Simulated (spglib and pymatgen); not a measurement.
# Na5SrNbP4 in Cc

Space group Cc (No. 9); a = 9.301 Å, b = 16.077 Å, c = 7.350 Å, α = γ = 90.00°, β = 90.14°

| atom | site | symmetry | x | y | z |
|---|---|---|---|---|---|
| Na | 4a | 1 | 0.0064 | 0.5329 | 0.1151 |
| Na | 4a | 1 | 0.2031 | 0.7319 | 0.1132 |
| Na | 4a | 1 | 0.4949 | 0.6394 | 0.2795 |
| Na | 4a | 1 | 0.2798 | 0.4313 | 0.2967 |
| Na | 4a | 1 | 0.2185 | 0.0708 | 0.7713 |
| Sr | 4a | 1 | 0.2970 | 0.2355 | 0.1085 |
| Nb | 4a | 1 | 0.4967 | 0.1646 | 0.5026 |
| P | 4a | 1 | 0.0015 | 0.1925 | 0.8973 |
| P | 4a | 1 | 0.2869 | 0.0960 | 0.3924 |
| P | 4a | 1 | 0.2128 | 0.5967 | 0.4051 |
| P | 4a | 1 | 0.0025 | 0.3317 | 0.3284 |

**Question.** Expand the sites to the full conventional cell.

**Answer.** 44 atoms, in fractional coordinates:

| atom | x | y | z |
|---|---|---|---|
| Na | 0.0064 | 0.4671 | 0.6151 |
| Na | 0.0064 | 0.5329 | 0.1151 |
| Na | 0.5064 | 0.0329 | 0.1151 |
| Na | 0.5064 | 0.9671 | 0.6151 |
| Na | 0.2031 | 0.2681 | 0.6132 |
| Na | 0.2031 | 0.7319 | 0.1132 |
| Na | 0.7031 | 0.2319 | 0.1132 |
| Na | 0.7031 | 0.7681 | 0.6132 |
| Na | 0.4949 | 0.3606 | 0.7795 |
| Na | 0.4949 | 0.6394 | 0.2795 |
| Na | 0.9949 | 0.1394 | 0.2795 |
| Na | 0.9949 | 0.8606 | 0.7795 |
| Na | 0.2798 | 0.4313 | 0.2967 |
| Na | 0.2798 | 0.5687 | 0.7967 |
| Na | 0.7798 | 0.0687 | 0.7967 |
| Na | 0.7798 | 0.9313 | 0.2967 |
| Na | 0.2185 | 0.0708 | 0.7713 |
| Na | 0.2185 | 0.9292 | 0.2713 |
| Na | 0.7185 | 0.4292 | 0.2713 |
| Na | 0.7185 | 0.5708 | 0.7713 |
| Sr | 0.2970 | 0.2355 | 0.1085 |
| Sr | 0.2970 | 0.7645 | 0.6085 |
| Sr | 0.7970 | 0.2645 | 0.6085 |
| Sr | 0.7970 | 0.7355 | 0.1085 |
| Nb | 0.4967 | 0.1646 | 0.5026 |
| Nb | 0.4967 | 0.8354 | 0.0026 |
| Nb | 0.9967 | 0.3354 | 0.0026 |
| Nb | 0.9967 | 0.6646 | 0.5026 |
| P | 0.0015 | 0.1925 | 0.8973 |
| P | 0.0015 | 0.8075 | 0.3973 |
| P | 0.5015 | 0.3075 | 0.3973 |
| P | 0.5015 | 0.6925 | 0.8973 |
| P | 0.2869 | 0.0960 | 0.3924 |
| P | 0.2869 | 0.9040 | 0.8924 |
| P | 0.7869 | 0.4040 | 0.8924 |
| P | 0.7869 | 0.5960 | 0.3924 |
| P | 0.2128 | 0.4033 | 0.9051 |
| P | 0.2128 | 0.5967 | 0.4051 |
| P | 0.7128 | 0.0967 | 0.4051 |
| P | 0.7128 | 0.9033 | 0.9051 |
| P | 0.0025 | 0.3317 | 0.3284 |
| P | 0.0025 | 0.6683 | 0.8284 |
| P | 0.5025 | 0.1683 | 0.8284 |
| P | 0.5025 | 0.8317 | 0.3284 |

Coordinates from mp-1220783 of the Materials Project (computed, not measured). By spglib and pymatgen, symprec 0.01 Å.
